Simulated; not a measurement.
System: AlF, net charge 0, triplet state. This is an excited triplet: at this geometry the singlet lies 3.28 eV lower at CCSD(T)/CBS(aug-cc-pV(T+d)Z,aug-cc-pV(Q+d)Z). 
Geometry from a B3LYP-D3(BJ)/def2-TZVP optimisation:
```
Al
F 1 1.6659
```
Charge 0, spin multiplicity 3.

Basis-set convergence of Hartree-Fock and CCSD(T) correlation energies (hartree) with the program. Correlated levels leave the core frozen unless marked. Open shells are spin-unrestricted. No spin-orbit coupling. No relativistic terms.

```json
[
 {"basis": "def2-SVP", "functions": "32", "E(HF)": "-341.16632", "E(corr, CCSD(T))": "-0.21831"},
 {"basis": "def2-TZVPP", "functions": "73", "E(HF)": "-341.38830", "E(corr, CCSD(T))": "-0.29317"},
 {"basis": "def2-QZVPP", "functions": "127", "E(HF)": "-341.40145", "E(corr, CCSD(T))": "-0.32040"}
]
```

Extrapolating the two largest sets (X = 3 and 4) as X^-3: E(corr) = (64·(-0.32040) - 27·(-0.29317))/37 = -0.3403 Eh, an estimate of the basis-set limit. The largest set recovers 94.2 % of it, the smallest 64.2 %.
